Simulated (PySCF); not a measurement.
Gas-phase reaction: H₂SiO + 2 OH → SiO + 2 H₂O

Computed with PySCF and rigid-rotor harmonic-oscillator thermochemistry at 1 bar. † marks an energy on the PBE0/def2-TZVP geometry and frequencies; other levels use their own. MP2 and CCSD(T) freeze the core. Open shells (unrestricted): OH (multiplicity 2, electronic degeneracy 4); the rest are closed-shell singlets. Spin-orbit splitting is ignored; it lowers the true energy and changes the entropy of OH. B3LYP is the form with VWN-RPA correlation. H₂SiO: computed as isolated molecules; such fragments, hydroxides, amides, oligomers or adducts are transient or little studied in the gas. MP2 isn't extrapolated to the basis-set limit; its ΔH°(298 K) is -549.0 kJ in def2-SVP and -581.4 kJ in def2-TZVPP. CCSD(T) isn't extrapolated to the basis-set limit; its ΔH°(298 K) is -511.4 kJ in def2-SVP and -534.8 kJ in def2-TZVPP. The harmonic model lacks anharmonicity and excited electronic states, which grow with temperature; levels with a mode under 35 cm⁻¹ are left out. Warning, large T1 diagnostic: H₂SiO, SiO (CCSD(T)/def2-TZVPP†).

```
level                ΔE electronic, kJ  ΔH°(298 K), kJ  ΔS°(298 K), J/K  ΔG°(2500 K), kJ
-------------------  -----------------  --------------  ---------------  ---------------
B3LYP/def2-TZVP†                  -538            -510              -14             -442
CCSD(T)/def2-TZVPP†               -563            -535              -14             -467
HF/def2-TZVP†                     -341            -313              -14             -245
MP2/def2-SVP†                     -577            -549              -14             -481
PBE0/def2-TZVP                    -536            -508              -14             -440
LDA/def2-TZVP†                    -661            -633              -14             -565
```
ΔH° is lowest at LDA/def2-TZVP† and highest at HF/def2-TZVP†. No reference value is set beside these.
